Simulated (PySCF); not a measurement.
Gas-phase reaction: WCl₆ + 3 F₂ → WF₆ + 3 Cl₂

Energies from PySCF (xtb for GFN2), thermal terms from the rigid-rotor harmonic-oscillator model, ideal gas at 1 bar. † marks an energy on the PBE0/def2-TZVP geometry and frequencies; other levels use their own. MP2 freezes the core. All species are closed-shell singlets. W: scalar-relativistic def2 core potential, no spin-orbit coupling. MP2 isn't extrapolated to the basis-set limit.

GFN2-xTB gives ΔH°(298 K) = -1421 kJ.

Task: What do HF/def2-TZVP†, MP2/def2-SVP†, M06-2X/def2-TZVP† give?

Result: HF/def2-TZVP†: -1433 kJ; MP2/def2-SVP†: -1174 kJ; M06-2X/def2-TZVP†: -1307 kJ. For scale, ΔH°(298 K) is -1421 kJ at this level, -1283 kJ at ωB97M-V/def2-TZVP†, and runs from -1433 to -1165 kJ over the 17 levels computed († marks an energy on the PBE0/def2-TZVP geometry).
